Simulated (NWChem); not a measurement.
Molecule: CH$_{3}$F$_{2}$GaO; SMILES C[O][Ga]([F])[F]

```xyz
8

Ga     0.0072     0.3657    -0.0003
F      0.9210     1.8366     0.0006
F     -1.7290     0.4855    -0.0003
O      0.8064    -1.1949    -0.0003
C      0.1254    -2.4278    -0.0036
H      0.4061    -3.0051    -0.9004
H      0.4183    -3.0154     0.8826
H     -0.9734    -2.3223     0.0045
```
Atoms are numbered in this order, from 1.

All runs: NWChem. Structure relaxed at the PBE0/def2-SVP level. GIAO values for the isolated, static molecule; σ is the absolute isotropic shielding, δ = σ(reference) − σ with the isolated reference molecule computed at the same levels (13C: tetramethylsilane, 19F: trichlorofluoromethane, 1H: tetramethylsilane, 17O: water).

### Question
Estimate the computed values for PBE/pcSseg-1. Quantities: σ Ga1 (ppm); δ F2 (ppm); δ F3 (ppm); δ O4 (ppm); δ C5 (ppm); δ H6 (rotor mean) (ppm).

### Answer
```
Item                     Result
-----------------------  ------
σ Ga1 (ppm)              1545.4
δ F2 (ppm)               -198.4
δ F3 (ppm)               -196.9
δ O4 (ppm)                 63.4
δ C5 (ppm)                 60.2
δ H6 (rotor mean) (ppm)    4.23
```
